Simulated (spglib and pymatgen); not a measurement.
```cif
data_Al16Ni4Tb4
_chemical_formula_sum 'Tb4 Al16 Ni4'
_space_group_name_H-M_alt 'Cmcm'
_space_group_IT_number 63
_space_group_name_Hall '-C 2c 2'
_cell_length_a 4.05239
_cell_length_b 15.38167
_cell_length_c 6.54813
_cell_angle_alpha 90.000
_cell_angle_beta 90.000
_cell_angle_gamma 90.000
loop_
_atom_site_label
_atom_site_type_symbol
_atom_site_symmetry_multiplicity
_atom_site_Wyckoff_symbol
_atom_site_fract_x
_atom_site_fract_y
_atom_site_fract_z
_atom_site_occupancy
Tb1 Tb 4 c 0.00000 0.11691 0.25000 1
Al1 Al 8 f 0.00000 0.31037 0.05307 1
Al2 Al 4 b 0.00000 0.50000 0.00000 1
Al3 Al 4 c 0.00000 0.07731 0.75000 1
Ni1 Ni 4 c 0.00000 0.22614 0.75000 1
```

**Question.** Do the factor-group analysis of the Γ-point phonons.

**Answer.** Point group mmm, 12 atoms in the primitive cell, 36 modes. Γ = 5Ag + 4B1g + B2g + 5B3g + 2Au + 7B1u + 7B2u + 5B3u. Acoustic: B1u + B2u + B3u. IR active: 6B1u + 6B2u + 4B3u. Raman active: 5Ag + 4B1g + B2g + 5B3g. Silent: 2Au. (Labels as in phonopy's character tables, standard setting.)

Coordinates from mp-4353 of the Materials Project (computed, not measured). (spglib and pymatgen; tolerance 0.01 Å.)
